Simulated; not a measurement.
Dissociation curve of SMILES C[SiH3] (CH6Si). The C1–H8 bond (C1 also carries H, H, Si; H8 carries nothing else) is pulled apart rigidly from the PBE0/def2-TZVP optimised geometry.

Calculation: the program with FIC MRCISD+Q on CASSCF(2,2)/cc-pVTZ, frozen core.

**Question.** Relative to R = 1.09 Å, what are the energies at R = 0.83, 1.64, 2.18, 2.41 Å?

**Answer.** 45.4 kcal/mol at 0.83 Å, 46.3 kcal/mol at 1.64 Å, 89.2 kcal/mol at 2.18 Å, 99.5 kcal/mol at 2.41 Å.
